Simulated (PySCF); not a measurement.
Gas-phase reaction: 4 AlCl3.NH3 → 2 AlCl2NH2 + Al2H6 + 4 Cl2 + 2 NH

Computed with PySCF and rigid-rotor harmonic-oscillator thermochemistry at 1 bar. † marks an energy on the PBE0/def2-TZVP geometry and frequencies; other levels use their own. MP2 freezes the core. Open shells (unrestricted): NH (multiplicity 3); the rest are closed-shell singlets. B3LYP is the form with VWN-RPA correlation. Adducts (AlCl3.NH3) have no counterpoise correction, and HF, PBE, BLYP, B3LYP and PBE0 lack dispersion. AlCl2NH2, Al2H6: computed as isolated molecules; such fragments, hydroxides, amides, oligomers or adducts are transient or little studied in the gas. MP2 isn't extrapolated to the basis-set limit; its ΔH°(298 K) is 3184.7 kJ in def2-SVP and 3122.4 kJ in def2-TZVPP. The harmonic model lacks anharmonicity and excited electronic states, which grow with temperature; levels with a mode under 35 cm⁻¹ are left out. Soft modes under 120 cm⁻¹ make the harmonic entropy rough for AlCl3.NH3.

ΔH° and ΔS° at 298 K: B3LYP/def2-TZVP† 2838 kJ, 686 J/K; MP2/def2-SVP† 3185 kJ, 686 J/K; PBE/def2-TZVP† 2863 kJ, 686 J/K; PBE0/def2-TZVP 2937 kJ, 686 J/K; ωB97X-V/def2-TZVP† 2992 kJ, 686 J/K.

Question: With the heat capacities included, give log10 K (1 bar) at 500, 600, 1000, 1400, 1800 K from B3LYP/def2-TZVP†, MP2/def2-SVP†, PBE/def2-TZVP†, PBE0/def2-TZVP, ωB97X-V/def2-TZVP†.

Answer: 
```csv
T (K),B3LYP/def2-TZVP†,MP2/def2-SVP†,PBE/def2-TZVP†,PBE0/def2-TZVP,ωB97X-V/def2-TZVP†
500,-260.7,-296.9,-263.3,-271.0,-276.7
600,-211.2,-241.4,-213.4,-219.9,-224.6
1000,-112.5,-130.5,-113.7,-117.6,-120.5
1400,-70.2,-83.1,-71.1,-73.9,-75.9
1800,-46.8,-56.9,-47.5,-49.7,-51.3
```
